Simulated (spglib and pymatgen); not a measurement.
# Cr₂(Co₇B₂)₃: a form to analyse

Space group Fm-3m (No. 225); a = b = c = 10.388 Å, α = β = γ = 90.00°

| atom | site | symmetry | x | y | z |
|---|---|---|---|---|---|
| Cr | 8c | -43m | 0.2500 | 0.2500 | 0.2500 |
| Co | 4a | m-3m | 0.0000 | 0.0000 | 0.0000 |
| Co | 32f | .3m | 0.3795 | 0.3795 | 0.3795 |
| Co | 48h | m.m2 | 0.0000 | 0.1694 | 0.1694 |
| B | 24e | 4m.m | 0.0000 | 0.0000 | 0.2752 |

Problem. List the strongest reflections for Cu Kα radiation (λ = 1.54184 Å).

Solution. Simulated powder pattern, Cu Kα, λ = 1.54184 Å (kinematic, ideal powder, no thermal factors, no anomalous dispersion; the 30 strongest lines at most, above 1 %, up to 2θ = 90°):

| 2θ (°) | d (Å) | I/Imax (%) | hkl |
|---|---|---|---|
| 14.77 | 5.998 | 1.6 | (111) |
| 28.50 | 3.132 | 1.9 | (311) |
| 29.79 | 2.999 | 2.8 | (222) |
| 34.54 | 2.597 | 6.7 | (400) |
| 37.75 | 2.383 | 1.6 | (331) |
| 38.77 | 2.323 | 18 | (420) |
| 42.64 | 2.121 | 27 | (422) |
| 45.36 | 1.999 | 100 | (333)+(511) |
| 49.64 | 1.836 | 20 | (440) |
| 52.08 | 1.756 | 26 | (531) |
| 52.88 | 1.731 | 15 | (600)+(442) |
| 55.98 | 1.643 | 1.9 | (620) |
| 58.24 | 1.584 | 3.3 | (533) |
| 58.98 | 1.566 | 6.1 | (622) |
| 72.84 | 1.299 | 4.1 | (800) |
| 75.46 | 1.260 | 4.6 | (644)+(820) |
| 78.05 | 1.224 | 19 | (660)+(822) |
| 79.98 | 1.200 | 13 | (751)+(555) |
| 83.17 | 1.161 | 6.5 | (840) |
| 85.08 | 1.140 | 7.0 | (911)+(753) |
| 85.71 | 1.133 | 1.0 | (842) |

The structure is the DFT-relaxed one (GGA, GGA+U or r2SCAN) of Materials Project entry mp-542727. Analysis: spglib and pymatgen, 0.01 Å.
